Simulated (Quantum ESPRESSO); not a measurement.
## Zone-centre phonon calculation of InN (F-43m, 2 atoms in the cell) at several settings

```
CELL_PARAMETERS angstrom
     -2.56401     0.00000     2.56401
      0.00000     2.56401     2.56401
     -2.56401     2.56401     0.00000
ATOMIC_POSITIONS crystal
  In 0.00000 0.00000 0.00000
  N  0.25000 0.25000 0.25000
```

Base: PBE, SSSP 1.1.2 efficiency (PBE) pseudopotentials run with Quantum ESPRESSO 7.5. Its settings: ecutwfc = 55 Ry; ecutrho = 440 Ry; occupations = smearing; smearing = gaussian; degauss = 0.0099958 Ry; potentials = {In: In.pbe-dn-rrkjus_psl.0.2.2.UPF, N: N.pbe-n-radius_5.UPF}; K_POINTS = automatic 9 9 9 0 0 0; conv_thr = 1e-10 Ry. Starting volume 16.86 Å³ per atom.

Each line gives the change from the base single point and the result:

- ecutwfc: 55 Ry → 38 Ry; ecutrho: 440 Ry → 304 Ry; ph.x.tr2_ph: default → 1e-14; ph.x.fildyn: default → dyn.G; dynmat.x.fildyn: default → dyn.G; dynmat.x.asr: default → simple: pressure -6.40 GPa; zone-centre frequencies (cm⁻¹; negative means imaginary) 0, 0, 0, 406, 406, 406.
- ph.x.tr2_ph: default → 1e-14; ph.x.fildyn: default → dyn.G; dynmat.x.fildyn: default → dyn.G; dynmat.x.asr: default → simple: zone-centre frequencies (cm⁻¹; negative means imaginary) 0, 0, 0, 404, 404, 404.
- K_POINTS: automatic 9 9 9 0 0 0 → automatic 5 5 5 0 0 0; ph.x.tr2_ph: default → 1e-14; ph.x.fildyn: default → dyn.G; dynmat.x.fildyn: default → dyn.G; dynmat.x.asr: default → simple: pressure -4.97 GPa; zone-centre frequencies (cm⁻¹; negative means imaginary) 0, 0, 0, 403, 403, 403.

The starting cell comes from a database of computed structures (which also holds hypothetical and non-ambient phases and stackings), without a prior relaxation at this level. Its lattice was rescaled by a random factor within 2.5 % of one. In the base run, with a pressure of about -5 GPa the cell is away from its equilibrium volume at this level. The run gives no clean gap (levels at the Fermi energy touch, overlap or are partly filled at this smearing), which alone does not show that the compound is a metal.

Frequencies and response belong to this unrelaxed cell, and polar modes hold no LO-TO splitting.
